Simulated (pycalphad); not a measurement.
CALPHAD calculation (pycalphad, COST 507 light-alloy database (1999)), 1 atm. The data set is of 1999 and partly superseded. Amounts are mole fractions of atoms. Kinetics are ignored, which matters at the lower temperatures.

**Question.** Give the equilibrium state of W-94Ti (at.%) at 775 K.

**Answer.** HCP_A3, fraction 0.923, with 99.97 Ti at.%; BCC_A2, fraction 0.077, with 22.2 Ti at.%.

**Question.** Give the equilibrium state of W-94Ti (at.%) at 2050 K.

**Answer.** BCC_A2, fraction 0.578, with 91.5 Ti at.%; LIQUID, fraction 0.422, with 97.4 Ti at.%.

BCC_A2 is bcc; HCP_A3 is hcp.
